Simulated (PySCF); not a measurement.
A small calculation by hand: oscillator strength and radiative lifetime

C5H6O2, SMILES C=CO[C@@H]1C=CO1.

Geometry: ωB97X-D3(BJ)/def2-SVP. The structure was generated by enumeration; whether it is a known compound was not checked. Other conformers were not sampled.

PySCF with TDA-LC-ωPBE/def2-SVPD puts the first singlet state with f over 0.02 at 6.60 eV (vertical), with the transition dipole (-0.299, -0.763, -0.310) in atomic units.

**Question.** Find the oscillator strength, the wavelength and the radiative lifetime that this transition would have in vacuum if emission retraced absorption.

**Answer.** 
|μ|² = 0.7677 au, so |μ| = 2.23 D. ΔE = 6.60/27.211 = 0.2425 hartree. f = (2/3) ΔE |μ|² = 0.124 (the program prints 0.124).
λ = 1239.84/6.60 = 188 nm; ν = 53233 cm⁻¹.
Einstein's coefficient A = 0.6670 ν² f s⁻¹ (ν in cm⁻¹) = 2.3e8 s⁻¹, so τ = 1/A = 4.3 ns. This state is S1. The figure is the radiative limit of this one transition; relaxation, internal conversion, crossing to triplets and a medium change what is measured.
